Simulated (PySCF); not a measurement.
CCl₂F₂, SMILES FC(F)(Cl)Cl.

Geometry: PBE-D3(BJ)/def2-SVP.

These are PBE-D3(BJ)/def2-SVP run with PySCF values and carry that method's errors.

Frequencies are harmonic and unscaled.

```
mode  ν (cm⁻¹)  IR (km/mol)  Raman (Å⁴/amu)  depolarisation  moving atoms (share of kinetic energy)
----  --------  -----------  --------------  --------------  --------------------------------------
1          251          0.0             3.8            0.65                         Cl 72 %, F 24 %
2          309          0.0             1.7            0.75                         F 77 %, Cl 23 %
3          417          1.4             4.0            0.75                         Cl 58 %, F 42 %
4          426          0.7             2.2            0.75                 F 67 %, Cl 16 %, C 16 %
5          439          1.0             7.5            0.20                         Cl 58 %, F 42 %
6          653         16.1             5.1            0.00                 F 70 %, C 19 %, Cl 12 %
7          857        408.1             1.0            0.75                                  C 89 %
8         1095        319.3             1.0            0.24                          C 67 %, F 33 %
9         1177        244.6             0.2            0.75                          C 73 %, F 27 %
```
